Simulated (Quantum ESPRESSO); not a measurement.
Quantum ESPRESSO run on Na2S (Imm2, 3 atoms in the cell): self-consistent single point.

Computed with PBE, GBRV 1.5 ultrasoft (PBE) pseudopotentials (plane waves; Quantum ESPRESSO).

The change in words: 1 x 1 x 1 supercell, one Na atom moved by 0.02 angstrom along z. Reference geometry:
```
CELL_PARAMETERS angstrom
      0.00000     3.26019     3.26019
      3.26019     0.00000     3.26019
      3.26019     3.26019     0.00000
ATOMIC_POSITIONS crystal
  Na 0.25000 0.25000 0.25000
  Na 0.75000 0.75000 0.75000
  S  0.00000 0.00000 0.00000
```

Reference input (self-consistent single point, DFT, PBE, plane waves, GBRV 1.5 ultrasoft (PBE) pseudopotentials): ecutwfc = 40 Ry; ecutrho = 200 Ry; occupations = smearing; smearing = fermi-dirac; degauss = 0.00147 Ry; potentials = {Na: na_pbe_v1.5.uspp.F.UPF, S: s_pbe_v1.4.uspp.F.UPF}; K_POINTS = automatic 7 7 7 0 0 0; conv_thr = 1e-08 Ry. This run's input differs from it in these lines:

```diff
@@ -26,3 +26,3 @@
 Na    0.25000000    0.25000000    0.25000000
-Na    0.75000000    0.75000000    0.75000000
+Na    0.75306700    0.75306700    0.74693300
 S     0.00000000    0.00000000    0.00000000
```

Output, abridged:

```
     Self-consistent Calculation

     iteration #  1     ecut=    40.00 Ry     beta= 0.70

     Threshold (ethr) on eigenvalues was too large:
     Diagonalizing with lowered threshold

     total energy              =    -214.95108297 Ry
     estimated scf accuracy    <       0.20575869 Ry

     iteration #  2     ecut=    40.00 Ry     beta= 0.70

     total energy              =    -215.00635829 Ry
     estimated scf accuracy    <       0.10045992 Ry

     iteration #  3     ecut=    40.00 Ry     beta= 0.70

     total energy              =    -215.02604432 Ry
     estimated scf accuracy    <       0.00112136 Ry

   [... 3 blocks of this kind left out ...]

     iteration #  7     ecut=    40.00 Ry     beta= 0.70

     total energy              =    -215.02620104 Ry
     estimated scf accuracy    <       0.00000006 Ry

     iteration #  8     ecut=    40.00 Ry     beta= 0.70
     End of self-consistent calculation

     the Fermi energy is     2.3534 ev

!    total energy              =    -215.02620109 Ry
     estimated scf accuracy    <          9.7E-09 Ry
     smearing contrib. (-TS)   =      -0.00000000 Ry
     internal energy E=F+TS    =    -215.02620109 Ry

     convergence has been achieved in   8 iterations

     Forces acting on atoms (cartesian axes, Ry/au):

     atom    1 type  1   force =     0.00000000    0.00000000    0.00060277
     atom    2 type  1   force =     0.00000000   -0.00000000   -0.00176454
     atom    3 type  2   force =     0.00000000   -0.00000000    0.00116178

     Total force =     0.002197     Total SCF correction =     0.000004

          total   stress  (Ry/bohr**3)                   (kbar)     P=        7.52
   0.00005114   0.00000475   0.00000000            7.52        0.70        0.00
   0.00000475   0.00005114   0.00000000            0.70        7.52        0.00
   0.00000000  -0.00000000   0.00005116            0.00       -0.00        7.53

   JOB DONE.
```

The run converged in 8 iterations. Against the reference run the free energy is nearly the same (within 1 meV/atom), the pressure hardly changes (0.76 to 0.75 GPa), the largest force goes from 0.000 to 0.045 eV/Å and the gap on the mesh hardly changes (2.517 to 2.511 eV).

The starting cell has typed, rounded lattice constants, without a prior relaxation at this level. Its lattice was rescaled by up to half a per cent. For this run, on top of that: 1 x 1 x 1 supercell, one Na atom moved by 0.02 angstrom along z.

Cost on one core of a shared machine: roughly 40 s.
